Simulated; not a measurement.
The gradient vanishes at this geometry of GeO3.

```xyz
4

Ge     0.2268     0.4341     1.2235
O      0.9695    -0.5390    -0.1268
O     -1.0137     0.4544    -0.1116
O     -0.1825    -0.3495    -0.9850
```
Charge 0, spin multiplicity 1.

**Question.** Is this stationary point a minimum or a saddle point for frozen-core MP2/def2-TZVP, restricted? Give the evidence from the Hessian.

**Answer.** Minimum. Modes (cm⁻¹): 285, 480, 627, 773, 862, 884. The multiplicity was held at 1; other spin states were not compared, and one may lie lower.
